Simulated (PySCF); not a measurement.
Gas-phase reaction: N₂H₂ + SiH₄ = HSiNH₂ + NH₃

Energies from PySCF (xtb for GFN2), thermal terms from the rigid-rotor harmonic-oscillator model, ideal gas at 1 bar. † marks an energy on the PBE0/def2-TZVP geometry and frequencies; other levels use their own. MP2 and CCSD(T) freeze the core. All species are closed-shell singlets. HSiNH₂: computed as isolated molecules; such fragments, hydroxides, amides, oligomers or adducts are transient or little studied in the gas. MP2 isn't extrapolated to the basis-set limit; its ΔH°(298 K) is -134.7 kJ in def2-SVP and -169.9 kJ in def2-TZVPP. CCSD(T) isn't extrapolated to the basis-set limit; its ΔH°(298 K) is -121.5 kJ in def2-SVP and -156.2 kJ in def2-TZVPP. The harmonic model lacks anharmonicity and excited electronic states, which grow with temperature; levels with a mode under 35 cm⁻¹ are left out. Internal rotation in HSiNH₂ is treated as a harmonic vibration of one conformer, which makes the entropy rough.

ΔH° and ΔS° at 298 K: BLYP/def2-TZVP† -146 kJ, 15 J/K; CCSD(T)/def2-SVP† -121 kJ, 15 J/K; GFN2-xTB -74 kJ, 19 J/K; HF/def2-TZVP† -138 kJ, 15 J/K; MP2/def2-SVP† -135 kJ, 15 J/K.

Task: With the heat capacities included, give log10 K (1 bar) at 500, 800, 1400, 1600, 1800 K from BLYP/def2-TZVP†, CCSD(T)/def2-SVP†, GFN2-xTB, HF/def2-TZVP†, MP2/def2-SVP†.

Result: 
| T (K) | BLYP/def2-TZVP† | CCSD(T)/def2-SVP† | GFN2-xTB | HF/def2-TZVP† | MP2/def2-SVP† |
|---|---|---|---|---|---|
| 500 | 16.1 | 13.5 | 8.7 | 15.2 | 14.9 |
| 800 | 10.4 | 8.8 | 5.8 | 9.9 | 9.7 |
| 1400 | 6.3 | 5.4 | 3.7 | 6.0 | 5.9 |
| 1600 | 5.6 | 4.8 | 3.4 | 5.4 | 5.2 |
| 1800 | 5.1 | 4.4 | 3.1 | 4.8 | 4.7 |
